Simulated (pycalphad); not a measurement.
All values are pycalphad results on the COST 507 light-alloy database (1999) (1 atm), not direct measurements. The database dates from 1999; later assessments differ in places, in temperatures and in the compounds included.

Molar enthalpy of Al-0.48Zn-9.68Sn (at.%) in equilibrium (SER reference):

```tsv
T (K)	H (kJ/mol)	phases
1100	35.57	liquid
1050	34.00	liquid
1000	32.43	liquid
950	30.85	liquid
925	30.07	liquid
900	29.29	liquid
850	18.56	fcc + liquid
800	15.72	fcc + liquid
750	13.78	fcc + liquid
700	12.06	fcc + liquid
650	10.45	fcc + liquid
600	8.93	fcc + liquid
550	7.47	fcc + liquid
500	6.05	fcc + liquid
475	4.66	fcc + bct (Sn)
450	3.98	fcc + bct (Sn)
400	2.65	fcc + bct (Sn)
350	1.36	fcc + bct (Sn)
```

Cooling from 900 K to 475 K, across the freezing range, releases 24.6 kJ/mol, or 683 J/g. The slope is 31 J/(mol K) in the liquid and 27 J/(mol K) just below the solidus, where it includes any heat of precipitation. Liquidus 888 K, solidus 499 K. Changes were sought between steps of 25 K, so a narrower field can be missed.
